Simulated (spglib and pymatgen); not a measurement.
```
CELL_PARAMETERS angstrom
      4.42591     0.00000     0.00000
      0.00000     4.42591     0.00000
      0.00000     0.00000     8.78349
ATOMIC_POSITIONS crystal
  Tm 0.00000 0.50000 0.72915
  Tm 0.50000 0.00000 0.27085
  Te 0.00000 0.00000 0.00000
  Te 0.50000 0.50000 0.00000
  Te 0.00000 0.50000 0.37208
  Te 0.50000 0.00000 0.62792
```

Task: Convert this structure to an XYZ file.

Result: 
```xyz
6
Lattice="4.4259 0.0000 0.0000 0.0000 4.4259 0.0000 0.0000 0.0000 8.7835" Properties=species:S:1:pos:R:3 pbc="T T T"
Tm     0.0000     2.2130     6.4045
Tm     2.2130     0.0000     2.3790
Te     0.0000     0.0000     0.0000
Te     2.2130     2.2130     0.0000
Te     0.0000     2.2130     3.2682
Te     2.2130     0.0000     5.5153
```

The structure is the DFT-relaxed one (GGA, GGA+U or r2SCAN) of Materials Project entry mp-1072729. By spglib and pymatgen, symprec 0.01 Å.
